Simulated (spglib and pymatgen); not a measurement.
# Hf$_{3}$Ge$_{2}$: a form to analyse

A powder of Hf$_{3}$Ge$_{2}$ is tetragonal.

Simulated powder pattern, Co Kα, λ = 1.79026 Å (kinematic, ideal powder, no thermal factors, no anomalous dispersion; the 18 strongest lines at most, above 1 %, up to 2θ = 90°):

| 2θ (°) | I/Imax (%) |
|---|---|
| 32.75 | 18 |
| 34.97 | 23 |
| 40.90 | 55 |
| 41.78 | 16 |
| 43.61 | 100 |
| 46.99 | 54 |
| 55.59 | 2.7 |
| 57.86 | 19 |
| 62.64 | 9.4 |
| 64.67 | 4.2 |
| 68.01 | 3.6 |
| 68.09 | 5.1 |
| 68.64 | 7.3 |
| 69.96 | 17 |
| 71.89 | 18 |
| 73.87 | 6.6 |
| 77.63 | 27 |
| 86.76 | 13 |

Question: Index the lines and give the lattice centring and cell parameters.

Answer: Centring P, a = 7.100 Å, b = 7.100 Å, c = 3.701 Å, α = 90.00°, β = 90.00°, γ = 90.00°. Lines: 32.75° (210), 34.97° (111), 40.90° (201), 41.78° (220), 43.61° (211), 46.99° (310), 55.59° (311), 57.86° (002), 62.64° (410), 64.67° (330), 68.01° (401), 68.09° (212), 68.64° (420), 69.96° (411), 71.89° (331), 73.87° (222), 77.63° (312), 86.76° (511). The structure behind the pattern has space group P4/mbm (No. 127); the lines alone need not fix it.

Structure: Materials Project mp-976273, relaxed with DFT. Worked out with spglib and pymatgen to 0.01 Å.
